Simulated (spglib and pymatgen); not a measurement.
## Ti$_{6}$AgS$_{12}$: one structure

```yaml
crystal:
  lattice:
    - [6.94402, -5.14379, 0.00000]
    - [6.94402, 5.14379, 0.00000]
    - [-2.52720, 0.00000, 5.37977]
  atoms:
    - { symbol: Ti, position: [0.08189, 0.41507, 0.25335] }
    - { symbol: Ti, position: [0.91811, 0.58493, 0.74665] }
    - { symbol: Ti, position: [0.58493, 0.91811, 0.74665] }
    - { symbol: Ti, position: [0.41507, 0.08189, 0.25335] }
    - { symbol: Ti, position: [0.24375, 0.24375, 0.74711] }
    - { symbol: Ti, position: [0.75625, 0.75625, 0.25289] }
    - { symbol: Ag, position: [0.50000, 0.50000, 0.00000] }
    - { symbol: S, position: [0.03162, 0.69620, 0.52948] }
    - { symbol: S, position: [0.96838, 0.30380, 0.47052] }
    - { symbol: S, position: [0.30380, 0.96838, 0.47052] }
    - { symbol: S, position: [0.69620, 0.03162, 0.52948] }
    - { symbol: S, position: [0.19309, 0.52855, 0.02933] }
    - { symbol: S, position: [0.80691, 0.47145, 0.97067] }
    - { symbol: S, position: [0.47145, 0.80691, 0.97067] }
    - { symbol: S, position: [0.52855, 0.19309, 0.02933] }
    - { symbol: S, position: [0.36109, 0.36109, 0.52521] }
    - { symbol: S, position: [0.63891, 0.63891, 0.47479] }
    - { symbol: S, position: [0.13620, 0.13620, 0.97316] }
    - { symbol: S, position: [0.86380, 0.86380, 0.02684] }
```

Q: Compute the reciprocal basis b1, b2, b3 (a_i·b_j = 2π δ_ij).

A: rows in 1/Å:
```
 0.4524  -0.6108   0.2125
 0.4524   0.6108   0.2125
 0.0000   0.0000   1.1679
```

Zone volume 0.6454 Å⁻³.

Q: How many irreducible k-points remain of a Γ-centred 4×4×4 mesh, with time reversal?

A: 24 of 64.

Coordinates from mp-675920 of the Materials Project (computed, not measured). Worked out with spglib and pymatgen to 0.01 Å.
